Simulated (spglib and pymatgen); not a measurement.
```xyz
5
Lattice="-1.9809 1.9809 5.0840 1.9809 -1.9809 5.0840 1.9809 1.9809 -5.0840" Properties=species:S:1:pos:R:3 pbc="T T T"
Sm     0.0000     0.0000     0.0000
Co     0.0000     1.9809     2.5420
Co     1.9809     0.0000     2.5420
Ge     0.0000     0.0000     6.4147
Ge     0.0000     0.0000     3.7533
```

Q: Find the space group, the conventional cell and the occupied Wyckoff positions.

A: Tetragonal, point group 4/mmm, Pearson symbol tI10; the primitive cell holds 5 atoms. Sites, in one of the equivalent choices of origin:

Space group I4/mmm (No. 139); a = b = 3.9617 Å, c = 10.1680 Å, α = β = γ = 90.00°

```
atom  site  symmetry       x       y       z
----  ----  --------  ------  ------  ------
Sm      2a     4/mmm  0.0000  0.0000  0.0000
Co      4d      -4m2  0.0000  0.5000  0.2500
Ge      4e       4mm  0.0000  0.0000  0.3691
```

The structure is the DFT-relaxed one (GGA, GGA+U or r2SCAN) of Materials Project entry mp-4334. By spglib and pymatgen, symprec 0.01 Å.
